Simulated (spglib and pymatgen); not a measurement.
# GdCoC structure problem

An unreduced description of a crystal follows.

```xyz
6
Lattice="0.0000 -3.6447 -7.0571 -3.6447 0.0000 -7.0571 0.0000 3.6447 0.0000" Properties=species:S:1:pos:R:3 pbc="T T T"
C     -2.6707     0.2080    -9.5567
C     -0.8484    -1.6143    -6.0282
Co    -0.8484     0.2080    -2.4996
Co    -0.8484     0.2080    -6.0282
Gd    -2.6707    -1.6143   -11.3210
Gd    -2.6707     2.0304    -7.7924
```

Task: Find the space group, the conventional cell and the occupied Wyckoff positions.

Result: Tetragonal, point group 4/mmm, Pearson symbol tP6; the primitive cell holds 6 atoms. Sites, in one of the equivalent choices of origin:

Space group P4₂/mmc (No. 131); a = 3.645 Å, b = 3.645 Å, c = 7.057 Å, α = 90.00°, β = 90.00°, γ = 90.00°

| atom | site | symmetry | x | y | z |
|---|---|---|---|---|---|
| Gd | 2e | -4m2 | 0.0000 | 0.0000 | 0.2500 |
| Co | 2b | mmm. | 0.5000 | 0.5000 | 0.5000 |
| C | 2c | mmm. | 0.0000 | 0.5000 | 0.0000 |

The structure is the DFT-relaxed one (GGA, GGA+U or r2SCAN) of Materials Project entry mp-20345. Analysis: spglib and pymatgen, 0.01 Å.
